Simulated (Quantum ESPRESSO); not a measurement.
Quantum ESPRESSO run on CdF2 (I4mm, 3 atoms in the cell): self-consistent single point.

Method of the run: PBEsol, GBRV 1.5 ultrasoft (PBESOL) pseudopotentials (plane waves; Quantum ESPRESSO).

The change in words: lattice scaled by 0.98; K_POINTS: automatic 8 8 8 0 0 0 → automatic 23 23 23 0 0 0. Reference geometry:
```yaml
crystal:
  lattice:
    - [0.00000, 2.68691, 2.68691]
    - [2.68691, 0.00000, 2.68691]
    - [2.68691, 2.68691, 0.00000]
  atoms:
    - { symbol: Cd, position: [0.00930, 0.00930, 0.99070] }
    - { symbol: F, position: [0.25000, 0.25000, 0.25000] }
    - { symbol: F, position: [0.75000, 0.75000, 0.75000] }
```

Reference input (self-consistent single point, DFT, PBEsol, plane waves, GBRV 1.5 ultrasoft (PBESOL) pseudopotentials): ecutwfc = 40 Ry; ecutrho = 200 Ry; occupations = smearing; smearing = fd; degauss = 0.00147 Ry; potentials = {Cd: cd_pbesol_v1.uspp.F.UPF, F: f_pbesol_v1.4.uspp.F.UPF}; K_POINTS = automatic 8 8 8 0 0 0; conv_thr = 1e-09 Ry. This run's input differs from it in these lines:

```diff
@@ -25,11 +25,11 @@
 CELL_PARAMETERS angstrom
-   0.00000000     2.68691500     2.68691500
-   2.68691500     0.00000000     2.68691500
-   2.68691500     2.68691500     0.00000000
+   0.00000000     2.63317700     2.63317700
+   2.63317700     0.00000000     2.63317700
+   2.63317700     2.63317700     0.00000000
 ATOMIC_POSITIONS bohr
-Cd    0.00000000    0.00000000    0.09448274
-F     2.53876673    2.53876673    2.53876673
-F     7.61630020    7.61630020    7.61630020
+Cd    0.00000000    0.00000000    0.09259310
+F     2.48799168    2.48799168    2.48799168
+F     7.46397505    7.46397505    7.46397505
 K_POINTS automatic
-8 8 8  0 0 0
+23 23 23  0 0 0
```

Log, with long lists cut:

```
     Self-consistent Calculation

     iteration #  1     ecut=    40.00 Ry     beta= 0.70

     Threshold (ethr) on eigenvalues was too large:
     Diagonalizing with lowered threshold

     negative rho (up, down):  2.152E-02 0.000E+00

     total energy              =    -211.63217880 Ry
     estimated scf accuracy    <       0.08635528 Ry

     iteration #  2     ecut=    40.00 Ry     beta= 0.70

     negative rho (up, down):  2.173E-02 0.000E+00

     total energy              =    -211.64823652 Ry
     estimated scf accuracy    <       0.08078550 Ry

     iteration #  3     ecut=    40.00 Ry     beta= 0.70

     negative rho (up, down):  2.173E-02 0.000E+00

     total energy              =    -211.66518780 Ry
     estimated scf accuracy    <       0.00095972 Ry

   [... 3 blocks of this kind left out ...]

     iteration #  7     ecut=    40.00 Ry     beta= 0.70

     negative rho (up, down):  2.176E-02 0.000E+00

     total energy              =    -211.66533506 Ry
     estimated scf accuracy    <          3.7E-09 Ry

     iteration #  8     ecut=    40.00 Ry     beta= 0.70

     negative rho (up, down):  2.176E-02 0.000E+00
     End of self-consistent calculation

     Number of k-points >= 100: set verbosity='high' to print the bands.

     the Fermi energy is     7.1477 ev

!    total energy              =    -211.66533507 Ry
     estimated scf accuracy    <          2.4E-10 Ry
     smearing contrib. (-TS)   =       0.00000000 Ry
     internal energy E=F+TS    =    -211.66533507 Ry

     convergence has been achieved in   8 iterations

     negative rho (up, down):  2.176E-02 0.000E+00

     Forces acting on atoms (cartesian axes, Ry/au):

     atom    1 type  1   force =     0.00000000    0.00000000   -0.01409544
     atom    2 type  2   force =    -0.00000000    0.00000000    0.00704772
     atom    3 type  2   force =     0.00000000    0.00000000    0.00704772

     Total force =     0.017263     Total SCF correction =     0.000071

     negative rho (up, down):  2.176E-02 0.000E+00
          total   stress  (Ry/bohr**3)                   (kbar)     P=       87.04
   0.00059542   0.00000000   0.00000000           87.59        0.00        0.00
  -0.00000000   0.00059542  -0.00000000           -0.00       87.59       -0.00
   0.00000000  -0.00000000   0.00058413            0.00       -0.00       85.93

   JOB DONE.
```

The run converged in 8 iterations. Against the reference run the free energy rises by 24.6 meV/atom, the pressure goes from 0.70 to 8.70 GPa, the largest force goes from 0.266 to 0.362 eV/Å and the gap on the mesh goes from 2.918 to 3.126 eV.

The starting cell has typed, rounded lattice constants, without a prior relaxation at this level. Its lattice was rescaled by up to half a per cent. One atom was moved a little off its site on purpose. For this run, on top of that: lattice scaled by 0.98. With a pressure of about 9 GPa the cell is away from its equilibrium volume at this level.

Cost on one core of a shared machine: roughly 3 min.
